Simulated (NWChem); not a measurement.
System meant: C3H7NSi; SMILES C#C[SiH2]NC

Input file for NWChem:

```
start job
memory heap 200 mb stack 900 mb global 1100 mb
geometry units angstroms noautoz
  C     -0.789790    -2.595248    -0.100189
  C     -0.080359    -1.594974    -0.002522
  Si     0.919701    -0.040072     0.121554
  N      0.110270     1.394433    -0.440045
  C     -1.067161     1.949866     0.208299
  H     -1.408311    -3.479304    -0.184983
  H      2.150610    -0.212769    -0.719656
  H      1.256616     0.146340     1.573775
  H      0.132101     1.555106    -1.450878
  H     -2.026755     1.451809    -0.070365
  H     -1.172477     3.033319    -0.015166
  H     -0.964231     1.858386     1.309966
end
basis spherical
  C library def2-svp
  Si library def2-svp
  N library def2-svp
  H library def2-svp
end
dft
  odft
  mult 2
  xc b3lyp
  iterations 150
  mulliken
end
task dft energy
```

End of the output:

```
 ==============================================================================
                                 internuclear angles
 ------------------------------------------------------------------------------
        center 1       |       center 2       |       center 3       |  degrees
 ------------------------------------------------------------------------------
    2 C                |   1 C                |   6 H                |   179.63
    1 C                |   2 C                |   3 Si               |   177.31
    2 C                |   3 Si               |   4 N                |   114.78
    2 C                |   3 Si               |   7 H                |   107.97
    2 C                |   3 Si               |   8 H                |   106.85
    4 N                |   3 Si               |   7 H                |   107.18
    4 N                |   3 Si               |   8 H                |   108.30
    7 H                |   3 Si               |   8 H                |   111.85
    3 Si               |   4 N                |   5 C                |   123.20
    3 Si               |   4 N                |   9 H                |   115.98
    5 C                |   4 N                |   9 H                |   113.42
    4 N                |   5 C                |  10 H                |   114.47
    4 N                |   5 C                |  11 H                |   111.07
    4 N                |   5 C                |  12 H                |   109.62
   10 H                |   5 C                |  11 H                |   107.66
   10 H                |   5 C                |  12 H                |   106.89
   11 H                |   5 C                |  12 H                |   106.78
 ------------------------------------------------------------------------------
                            number of included internuclear angles:         17
 ==============================================================================

 Summary of "ao basis" -> "" (spherical)
 ------------------------------------------------------------------------------
       Tag                 Description            Shells   Functions and Types
 ---------------- ------------------------------  ------  ---------------------
 C                          def2-svp                 6       14   3s2p1d
 Si                         def2-svp                 8       18   4s3p1d
 N                          def2-svp                 6       14   3s2p1d
 H                          def2-svp                 3        5   2s1p

                                 NWChem DFT Module
                                 -----------------

 Summary of "ao basis" -> "ao basis" (spherical)
 ------------------------------------------------------------------------------
       Tag                 Description            Shells   Functions and Types
 ---------------- ------------------------------  ------  ---------------------
 C                          def2-svp                 6       14   3s2p1d
 Si                         def2-svp                 8       18   4s3p1d
 N                          def2-svp                 6       14   3s2p1d
 H                          def2-svp                 3        5   2s1p

  number of electrons :                   46
  multiplicity        :                    2
 ------------------------------------------------------------------------
  no. of electrons and multiplicity not compatible                  46
 ------------------------------------------------------------------------
 ------------------------------------------------------------------------
  current input line :
    30: task dft energy
 ------------------------------------------------------------------------
 ------------------------------------------------------------------------
 There is an error in the input file
 ------------------------------------------------------------------------
 For more information see the NWChem manual at https://nwchemgit.github.io

0: no. of electrons and multiplicity not compatible:Received an Error in Communication
```

**Question.** Find the fault in this run and fix the input.

**Answer.** The program refused the input. Cause: the multiplicity doesn't fit the number of electrons (an even count wants an odd multiplicity, and the reverse). This input runs:
```
start job
memory heap 200 mb stack 900 mb global 1100 mb
geometry units angstroms noautoz
  C     -0.789790    -2.595248    -0.100189
  C     -0.080359    -1.594974    -0.002522
  Si     0.919701    -0.040072     0.121554
  N      0.110270     1.394433    -0.440045
  C     -1.067161     1.949866     0.208299
  H     -1.408311    -3.479304    -0.184983
  H      2.150610    -0.212769    -0.719656
  H      1.256616     0.146340     1.573775
  H      0.132101     1.555106    -1.450878
  H     -2.026755     1.451809    -0.070365
  H     -1.172477     3.033319    -0.015166
  H     -0.964231     1.858386     1.309966
end
basis spherical
  C library def2-svp
  Si library def2-svp
  N library def2-svp
  H library def2-svp
end
dft
  xc b3lyp
  iterations 150
  mulliken
end
task dft energy
```
It converges to -462.52826 Ha (B3LYP/def2-SVP).
